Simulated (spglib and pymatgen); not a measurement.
Pt₃Pb in Pm-3m

Space group Pm-3m (No. 221); a = b = c = 4.0997 Å, α = β = γ = 90.00°

```
atom  site  symmetry       x       y       z
----  ----  --------  ------  ------  ------
Pt      3c    4/mm.m  0.0000  0.5000  0.5000
Pb      1a      m-3m  0.0000  0.0000  0.0000
```

In a 2×2×2 supercell of the conventional cell, repeated periodically, the Pb atom at (0.0000, 0.0000, 0.0000) of the first cell is removed; no atom relaxes.

**Question.** Which space group has the crystal after this change?

**Answer.** Cubic, point group m-3m (order 48, from 48), Pearson symbol cP31. Geometry alone; nothing is said of energy. Sites in one of the equivalent settings:

Space group Pm-3m (No. 221); a = b = c = 8.1995 Å, α = β = γ = 90.00°

```
atom  site  symmetry       x       y       z
----  ----  --------  ------  ------  ------
Pt     12i      m.m2  0.0000  0.2500  0.2500
Pt     12j      m.m2  0.2500  0.2500  0.5000
Pb      3d    4/mm.m  0.0000  0.0000  0.5000
Pb      3c    4/mm.m  0.0000  0.5000  0.5000
Pb      1b      m-3m  0.5000  0.5000  0.5000
```

The structure is the DFT-relaxed one (GGA, GGA+U or r2SCAN) of Materials Project entry mp-20828. Analysis: spglib and pymatgen, 0.01 Å.
